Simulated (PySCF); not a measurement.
Gas-phase reaction: 2 Br₂ + Si = SiBr₄

Computed with PySCF and rigid-rotor harmonic-oscillator thermochemistry at 1 bar. Table values come from the NASA 1993 polynomials. † marks an energy on the PBE0/def2-TZVP geometry and frequencies. MP2 freezes the core. Open shells (unrestricted): Si (multiplicity 3); the rest are closed-shell singlets. Spin-orbit splitting is ignored; it lowers the true energy and changes the entropy of Si. Br: all electrons, no relativistic terms. MP2 isn't extrapolated to the basis-set limit. The table's entry may be an old estimate for SiBr₄ (not checked at source).

HF/def2-TZVP† gives ΔH°(298 K) = -817.7 kJ.

Question: What does MP2/def2-TZVPP† give, and where does the table lie?

Answer: MP2/def2-TZVPP†: -976.9 kJ. Table: -927.3 kJ.
